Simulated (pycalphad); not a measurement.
All values are pycalphad results on the COST 507 light-alloy database (1999) (1 atm), not direct measurements. The data set is of 1999 and partly superseded.

**Question.** How does the equilibrium phase assembly of Al-0.4859Zn-32.94Sn (wt.%) change on cooling from 1100 K to 380 K?

**Answer.** 
```
T (K)              phases above              phases below
-----  ------------------------  ------------------------
887.2                    LIQUID           FCC_A1 + LIQUID
500.7           FCC_A1 + LIQUID  BCT_A5 + FCC_A1 + LIQUID
500.3  BCT_A5 + FCC_A1 + LIQUID           BCT_A5 + FCC_A1
```
Changes were sought between steps of 40 K, so a narrower field can be missed.

FCC_A1 is fcc; BCT_A5 is bct (Sn).
